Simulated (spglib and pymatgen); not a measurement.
**ZrSbPd in Pnma**

Space group Pnma (No. 62); a = 6.8456 Å, b = 4.3330 Å, c = 7.9853 Å, α = β = γ = 90.00°

| atom | site | symmetry | x | y | z |
|---|---|---|---|---|---|
| Zr | 4c | .m. | 0.0157 | 0.2500 | 0.1954 |
| Sb | 4c | .m. | 0.2306 | 0.7500 | 0.3960 |
| Pd | 4c | .m. | 0.1669 | 0.2500 | 0.5763 |

In the conventional cell, repeated periodically, the Pd atom at (0.1669, 0.2500, 0.5763) of the first cell is removed; no atom relaxes.

Problem. What space group results, and how do the sites split?

Solution. Monoclinic, point group m (order 2, from 8), Pearson symbol mP11. Geometry alone; nothing is said of energy. Sites in one of the equivalent settings:

Space group Pm (No. 6); a = 6.8456 Å, b = 4.3330 Å, c = 7.9853 Å, α = β = γ = 90.00°

```json
[
 {"atom": "Zr", "site": "1b", "symmetry": "m", "x": "0.4843", "y": "0.5000", "z": "0.6954"},
 {"atom": "Zr", "site": "1a", "symmetry": "m", "x": "0.5157", "y": "0.0000", "z": "0.3046"},
 {"atom": "Zr", "site": "1a", "symmetry": "m", "x": "0.0157", "y": "0.0000", "z": "0.1954"},
 {"atom": "Zr", "site": "1b", "symmetry": "m", "x": "0.9843", "y": "0.5000", "z": "0.8046"},
 {"atom": "Sb", "site": "1b", "symmetry": "m", "x": "0.7306", "y": "0.5000", "z": "0.1040"},
 {"atom": "Sb", "site": "1a", "symmetry": "m", "x": "0.2694", "y": "0.0000", "z": "0.8960"},
 {"atom": "Sb", "site": "1a", "symmetry": "m", "x": "0.7694", "y": "0.0000", "z": "0.6040"},
 {"atom": "Sb", "site": "1b", "symmetry": "m", "x": "0.2306", "y": "0.5000", "z": "0.3960"},
 {"atom": "Pd", "site": "1b", "symmetry": "m", "x": "0.3331", "y": "0.5000", "z": "0.0763"},
 {"atom": "Pd", "site": "1a", "symmetry": "m", "x": "0.6669", "y": "0.0000", "z": "0.9237"},
 {"atom": "Pd", "site": "1b", "symmetry": "m", "x": "0.8331", "y": "0.5000", "z": "0.4237"}
]
```

The structure is the DFT-relaxed one (GGA, GGA+U or r2SCAN) of Materials Project entry mp-22036. Analysis: spglib and pymatgen, 0.01 Å.
